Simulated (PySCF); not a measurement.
**A small calculation by hand: entropy of an ideal gas**

SnHF2Br, SMILES [F][SnH]([F])[Br].

Geometry: B3LYP-D3(BJ)/def2-SVP. The structure was generated by enumeration; whether it is a known compound was not checked. The def2 effective core potentials stand for the cores of Sn; spin–orbit coupling is left out.

PySCF with B3LYP-D3(BJ)/def2-SVP gives the harmonic wavenumbers 118, 144, 179, 271, 538, 545, 642, 651, 1959 cm⁻¹ and the rotational temperatures 0.2064, 0.0589, 0.0517 K. The molar mass is 237.62 g/mol, the symmetry number 1, the spin multiplicity 1.

Q: Work out the entropy at 298.15 K and 1 atm in the rigid-rotor, harmonic-oscillator model.

A: 
Translation (Sackur–Tetrode at 1 atm): S = R[1.5 ln M + 2.5 ln T − 1.16487] = 177.0 J/(mol K).
Rotation: q = (√π/σ) T^1.5/√(θA θB θC) = 364000, S = R[ln q + 3/2] = 118.9 J/(mol K).
Vibration: with u = 1.4388 ν/T, each mode gives R[u/(e^u − 1) − ln(1 − e^−u)]:
```tsv
ν (cm⁻¹)	modes	u	S (J/(mol K))
118	1	0.57	13.11
144	1	0.69	11.51
179	1	0.86	9.79
271	1	1.31	6.65
538	1	2.60	2.38
545	1	2.63	2.32
642	1	3.10	1.60
651	1	3.14	1.55
1959	1	9.45	0.01
```
These are all the modes. Sum 48.9 J/(mol K).
Spin: R ln 1 = 0.0 J/(mol K).
Total 344.8 J/(mol K); the program's own thermochemistry gives 344.8. Translation makes up 51 % and vibration 14 %. Anharmonicity, hindered rotation and orbital degeneracy are left out.
